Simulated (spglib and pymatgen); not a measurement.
HoBrO in R-3m

Space group R-3m, hexagonal axes (No. 166); a = b = 3.802 Å, c = 29.976 Å, α = β = 90.00°, γ = 120.00°

```tsv
atom	site	symmetry	x	y	z
Ho	6c	3m	0.0000	0.0000	0.1198
Br	6c	3m	0.0000	0.0000	0.3892
O	6c	3m	0.0000	0.0000	0.1948
```

The cell is strained by -2 % along [001]; perpendicular directions and fractional coordinates are kept.

Problem. Give the symmetry of the changed crystal and its independent sites.

Solution. Trigonal, point group -3m (order 12, from 12), Pearson symbol hR6. Sites in one of the equivalent settings:

Space group R-3m, hexagonal axes (No. 166); a = 3.802 Å, b = 3.802 Å, c = 29.376 Å, α = 90.00°, β = 90.00°, γ = 120.00°

```
atom  site  symmetry       x       y       z
----  ----  --------  ------  ------  ------
Ho      6c        3m  0.0000  0.0000  0.1198
Br      6c        3m  0.0000  0.0000  0.3892
O       6c        3m  0.0000  0.0000  0.1948
```

Structure: Materials Project mp-755565, relaxed with DFT. Worked out with spglib and pymatgen to 0.01 Å.
